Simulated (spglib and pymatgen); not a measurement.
Space group P-1 (No. 2); a = 7.171 Å, b = 7.201 Å, c = 12.918 Å, α = 88.00°, β = 85.96°, γ = 61.70°

| atom | site | symmetry | x | y | z |
|---|---|---|---|---|---|
| Sn | 2i | 1 | 0.0077 | 0.3030 | 0.8353 |
| Sn | 2i | 1 | 0.4392 | 0.7797 | 0.1432 |
| Sn | 2i | 1 | 0.6702 | 0.3117 | 0.3766 |
| Sn | 2i | 1 | 0.9345 | 0.2381 | 0.1296 |
| Sn | 2i | 1 | 0.1974 | 0.1965 | 0.3790 |
| P | 2i | 1 | 0.0597 | 0.8039 | 0.3949 |
| P | 2i | 1 | 0.4725 | 0.2403 | 0.1224 |
| O | 2i | 1 | 0.0806 | 0.7089 | 0.5063 |
| O | 2i | 1 | 0.1089 | 0.9118 | 0.1484 |
| O | 2i | 1 | 0.3130 | 0.4755 | 0.1127 |
| O | 2i | 1 | 0.2224 | 0.8844 | 0.3769 |
| O | 2i | 1 | 0.1056 | 0.6281 | 0.3172 |
| O | 2i | 1 | 0.6470 | 0.2127 | 0.1952 |
| O | 2i | 1 | 0.1703 | 0.0227 | 0.6130 |
| O | 2i | 1 | 0.5870 | 0.1496 | 0.0175 |
| O | 2i | 1 | 0.3540 | 0.1200 | 0.1666 |
| O | 2i | 1 | 0.0647 | 0.7028 | 0.7132 |

List all atoms of the conventional cell.

34 atoms, in fractional coordinates:

| atom | x | y | z |
|---|---|---|---|
| Sn | 0.0077 | 0.3030 | 0.8353 |
| Sn | 0.9923 | 0.6970 | 0.1647 |
| Sn | 0.4392 | 0.7797 | 0.1432 |
| Sn | 0.5608 | 0.2203 | 0.8568 |
| Sn | 0.3298 | 0.6883 | 0.6234 |
| Sn | 0.6702 | 0.3117 | 0.3766 |
| Sn | 0.0655 | 0.7619 | 0.8704 |
| Sn | 0.9345 | 0.2381 | 0.1296 |
| Sn | 0.1974 | 0.1965 | 0.3790 |
| Sn | 0.8026 | 0.8035 | 0.6210 |
| P | 0.0597 | 0.8039 | 0.3949 |
| P | 0.9403 | 0.1961 | 0.6051 |
| P | 0.4725 | 0.2403 | 0.1224 |
| P | 0.5275 | 0.7597 | 0.8776 |
| O | 0.0806 | 0.7089 | 0.5063 |
| O | 0.9194 | 0.2911 | 0.4937 |
| O | 0.1089 | 0.9118 | 0.1484 |
| O | 0.8911 | 0.0882 | 0.8516 |
| O | 0.3130 | 0.4755 | 0.1127 |
| O | 0.6870 | 0.5245 | 0.8873 |
| O | 0.2224 | 0.8844 | 0.3769 |
| O | 0.7776 | 0.1156 | 0.6231 |
| O | 0.1056 | 0.6281 | 0.3172 |
| O | 0.8944 | 0.3719 | 0.6828 |
| O | 0.3530 | 0.7873 | 0.8048 |
| O | 0.6470 | 0.2127 | 0.1952 |
| O | 0.1703 | 0.0227 | 0.6130 |
| O | 0.8297 | 0.9773 | 0.3870 |
| O | 0.4130 | 0.8504 | 0.9825 |
| O | 0.5870 | 0.1496 | 0.0175 |
| O | 0.3540 | 0.1200 | 0.1667 |
| O | 0.6460 | 0.8800 | 0.8333 |
| O | 0.0647 | 0.7028 | 0.7132 |
| O | 0.9353 | 0.2972 | 0.2868 |

Structure: Materials Project mp-560715, relaxed with DFT. (spglib and pymatgen; tolerance 0.01 Å.)
